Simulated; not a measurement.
A self-consistent single point of BP (R3m, 2 atoms in the cell) with the unnamed code.

Level of theory: PBE (plane waves, PAW; the unnamed code).

```
CELL_PARAMETERS angstrom
      0.00000     2.28135     2.28135
      2.28135     0.00000     2.28135
      2.28135     2.28135     0.00000
ATOMIC_POSITIONS crystal
  B  0.00633 0.00633 0.00633
  P  0.25000 0.25000 0.25000
```

Reference input (self-consistent single point, DFT, PBE, plane waves, default PAW files): basis.ecutwfc = 420 eV; kpoints.mp_grid.grid = 9 9 9; hamiltonian.xc = pbe; hamiltonian.pseudopotentials = {kind: paw} (the program's default PAW files); scf.occupations.method = fermi_dirac; scf.occupations.width = 0.05 eV. This run's input differs from it in these lines:

Input for the unnamed code:
```diff
@@ -12,3 +12,3 @@
 kpoints:
-  mp_grid: { grid: [9, 9, 9] }
+  mp_grid: { grid: [6, 6, 6] }
 hamiltonian:
```

Output, abridged:

```
SCF iter   1: F=—  HF=-912.404521 eV  |F-HF|=—  |Δ(HF+E_count)|=         —  Δρ=1.35e-3  dr2=3.78e-4  ethr=1.77e-3  ⟨swp⟩=6.0  Hψ=2339  notcnv=0
all-band conjugate gradients solve this SCF's bands
preconditioner: auto → none
SCF iter   2: F=—  HF=-912.404708 eV  |F-HF|=—  |Δ(HF+E_count)|=   1.86e-4  Δρ=8.48e-4  dr2=1.74e-4  ethr=4.73e-6  ⟨swp⟩=2.3  Hψ=645  notcnv=0
SCF iter   3: F=—  HF=-912.404670 eV  |F-HF|=—  |Δ(HF+E_count)|=   3.77e-5  Δρ=4.12e-4  dr2=2.03e-5  ethr=2.17e-6  ⟨swp⟩=2.0  Hψ=357  notcnv=0
SCF iter   4: F=—  HF=-912.404693 eV  |F-HF|=—  |Δ(HF+E_count)|=   2.30e-5  Δρ=1.57e-4  dr2=7.45e-6  ethr=2.54e-7  ⟨swp⟩=2.0  Hψ=380  notcnv=0
SCF iter   5: F=—  HF=-912.404691 eV  |F-HF|=—  |Δ(HF+E_count)|=   1.77e-6  Δρ=6.28e-5  dr2=1.20e-6  ethr=9.32e-8  ⟨swp⟩=1.5  Hψ=299  notcnv=0
SCF iter   6: F=—  HF=-912.404691 eV  |F-HF|=—  |Δ(HF+E_count)|=   3.28e-7  Δρ=1.82e-5  dr2=1.01e-7  ethr=1.50e-8  ⟨swp⟩=2.0  Hψ=363  notcnv=0
SCF iter   7: F=-912.404691 eV  HF=-912.404691 eV  |F-HF|=1.86e-11  |Δ(HF+E_count)|=   3.15e-8  Δρ=2.96e-7  dr2=2.59e-11  ethr=1.25e-9  ⟨swp⟩=5.2  Hψ=1269  notcnv=0
SCF 1 converged in 7 iterations: F = -912.404691 eV  dr2 = 2.59e-11
Free energy (F): -912.404691 eV
Internal energy: -912.404690 eV  (E = F + TS)
E sigma→0 (E₀):  -912.404691 eV
Entropy (-TS):   -0.000001 eV (-0.000 meV/atom)
Fermi energy:    9.804706 eV
--- Forces (eV/Å), atoms counted from 1 ---
  atom   1  B     -0.58225173    -0.58225173    -0.58225173
  atom   2  P      0.58225229     0.58225229     0.58225229
--- Stress (GPa, compression-positive) ---
       -1.147226       1.441589       1.441589
        1.441589      -1.147226       1.441589
        1.441589       1.441589      -1.147226
  P = ⅓ Tr σ = -1.1472 GPa (-11.472 kbar)
  The stress holds the Pulay correction. Without it, at fixed plane waves, as pw.x and ABINIT print it: P = -1.2720 GPa
```

The run converged in 7 iterations. Against the reference run the free energy goes up by 8.2 meV/atom, the pressure goes from -1.26 to -1.15 GPa, the largest force hardly changes (1.004 to 1.008 eV/Å) and the gap on the mesh goes from 1.040 to 1.107 eV.

The starting cell has typed, rounded lattice constants, without a prior relaxation at this level. Its lattice was rescaled by up to half a per cent. One atom was moved a little off its site on purpose. Forces in this geometry exceed 1 eV/Å. The unnamed code's pressure includes its estimate of the finite-basis (Pulay) stress. Another mesh or the band path of this cell gives a smaller gap, so this value is not converged in the mesh.
